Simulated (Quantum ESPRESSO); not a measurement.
# Short convergence ladders for Cs3Sb (I4mm, 4 atoms in the cell)

```
Cs3Sb
1.0
    0.00000     4.59967     4.59967
    4.59967     0.00000     4.59967
    4.59967     4.59967     0.00000
Cs Sb
3 1
Direct
  0.75000   0.75000   0.75000
  0.25000   0.25000   0.25000
  0.50543   0.50543   0.49456
  0.00000   0.00000   0.00000
```

Base method: LDA (PZ), GBRV 1.5 ultrasoft (LDA) pseudopotentials (plane waves; Quantum ESPRESSO).

Base settings: ecutwfc = 40 Ry; ecutrho = 200 Ry; occupations = smearing; smearing = fermi-dirac; degauss = 0.00147 Ry; potentials = {Cs: cs_lda_v1.uspp.F.UPF, Sb: sb_lda_v1.4.uspp.F.UPF}; K_POINTS = automatic 2 2 2 0 0 0; conv_thr = 1e-09 Ry; mixing_beta = 0.7.

The count of work is k-points × plane waves × bands × iterations; it is no time. Core times come from one kind of shared machine, to one figure; runs under 30 s give none.

**The k-point mesh**

Only quantities that move along the ladder and can be compared are tabulated.

```csv
K_POINTS,free energy less the last step's (meV/atom),pressure (GPa),largest difference of a force vector from the last step's (eV/Å),count of work / last,core time / last (rough)
automatic 1 1 1 0 0 0,75.48,-4.26,0.046,0.0032,–
automatic 2 2 2 0 0 0,56.96,-1.35,0.019,0.013,0.05
automatic 3 3 3 0 0 0,1.02,-1.48,0.002,0.019,0.05
automatic 4 4 4 0 0 0,0.81,-1.45,0.001,0.046,0.07
automatic 6 6 6 0 0 0,0.05,-1.45,0.000,0.11,0.1
automatic 8 8 8 0 0 0,0.01,-1.45,0.000,0.24,0.2
automatic 10 10 10 0 0 0,0.00,-1.45,0.000,0.42,0.4
automatic 11 11 11 0 0 0,0.00,-1.45,0.000,0.48,0.5
automatic 14 14 14 0 0 0,0.00,-1.45,0.000,1.0,1
```

Coarsest K_POINTS that holds the forces within 0.005 eV/Å of the last step, with all finer ones: automatic 3 3 3 0 0 0, at 0.019 of the last step's count of work and about 0.05 of the last step's time; the step before is off by 0.019 eV/Å.

Coarsest K_POINTS that holds the free energy within 2 meV/atom of the last step, with all finer ones: automatic 3 3 3 0 0 0, at 0.019 of the last step's count of work and about 0.05 of the last step's time; the step before is off by 57 meV/atom.

Coarsest K_POINTS that holds the pressure within 0.2 GPa of the last step, with all finer ones: automatic 2 2 2 0 0 0, at 0.013 of the last step's count of work and about 0.05 of the last step's time; the step before is off by 2.8 GPa.

**The SCF threshold**

The mesh stays at the base's, so the ladder's end is converged at best in this setting alone.

Only quantities that move along the ladder and can be compared are tabulated.

| conv_thr | free energy less the last step's (meV/atom) | pressure (GPa) | largest difference of a force vector from the last step's (eV/Å) | gap on the mesh (eV) | count of work / last |
|---|---|---|---|---|---|
| 0.0073 Ry | 4.00 | -6.96 | 0.013 | 0.330 | 0.33 |
| 0.00073 Ry | 0.03 | -0.93 | 0.007 | 0.442 | 0.47 |
| 7.3e-05 Ry | 0.03 | -0.93 | 0.007 | 0.442 | 0.47 |
| 7.3e-07 Ry | 0.00 | -1.36 | 0.000 | 0.432 | 0.67 |
| 7.3e-09 Ry | 0.00 | -1.35 | 0.000 | 0.433 | 0.73 |
| 1e-09 Ry | 0.00 | -1.35 | 0.000 | 0.433 | 0.73 |
| 7.3e-12 Ry | 0.00 | -1.35 | 0.000 | 0.433 | 0.93 |
| 7.3e-14 Ry | 0.00 | -1.35 | 0.000 | 0.433 | 1.0 |

Coarsest conv_thr that holds the pressure within 0.2 GPa of the last step, with all finer ones: 7.3e-07 Ry; the step before is off by 0.42 GPa.

Coarsest conv_thr that holds the gap on the mesh within 0.02 eV of the last step, with all finer ones: 0.00073 Ry; the step before is off by 0.10 eV.

Coarsest conv_thr that holds the forces within 0.01 eV/Å of the last step, with all finer ones: 0.00073 Ry; the step before is off by 0.013 eV/Å.

Two neighbours can agree and both be off: 0.00073 Ry and 7.3e-05 Ry differ by 0.00 GPa in the pressure, yet lie about 0.42 GPa from the last step.

On the base run: the starting cell comes from a database of computed structures (which also holds hypothetical and non-ambient phases and stackings), without a prior relaxation at this level. Its lattice was rescaled by up to half a per cent. One atom was moved a little off its site on purpose. Spin-orbit coupling is off.
